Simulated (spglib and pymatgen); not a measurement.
Simulated powder pattern, Co Kα, λ = 1.79026 Å (kinematic, ideal powder, no thermal factors, no anomalous dispersion; the 14 strongest lines at most, above 1 %, up to 2θ = 90°):

| 2θ (°) | I/Imax (%) |
|---|---|
| 25.88 | 21 |
| 28.55 | 37 |
| 36.83 | 14 |
| 36.94 | 13 |
| 40.01 | 45 |
| 40.90 | 100 |
| 45.58 | 26 |
| 51.59 | 23 |
| 52.93 | 21 |
| 60.02 | 10 |
| 68.37 | 19 |
| 71.26 | 14 |
| 77.05 | 14 |
| 82.46 | 18 |

### Question
Which structure gives this pattern?
(A) Pr(SiPd)2, I4/mmm (No. 139), a = b = 4.2417 Å, c = 9.9491 Å, α = β = γ = 90.00°
(B) PrFeSi2, Cmcm (No. 63), a = 4.1141 Å, b = 16.9519 Å, c = 4.0169 Å, α = β = γ = 90.00°
(C) Pr(FeSi)2, I4/mmm (No. 139), a = b = 4.0177 Å, c = 9.8024 Å, α = β = γ = 90.00°
(D) Pr(CoSi)2, I4/mmm (No. 139), a = b = 3.9380 Å, c = 10.0275 Å, α = β = γ = 90.00°

### Answer
B, PrFeSi2, Cmcm (No. 63), a = 4.1141 Å, b = 16.9519 Å, c = 4.0169 Å, α = β = γ = 90.00°

Other candidates: Pr(CoSi)2, DFT-relaxed, Materials Project mp-5112; Pr(SiPd)2, DFT-relaxed, Materials Project mp-3278; Pr(FeSi)2, DFT-relaxed, Materials Project mp-5627.

Coordinates from mp-3275 of the Materials Project (computed, not measured). By spglib and pymatgen, symprec 0.01 Å.
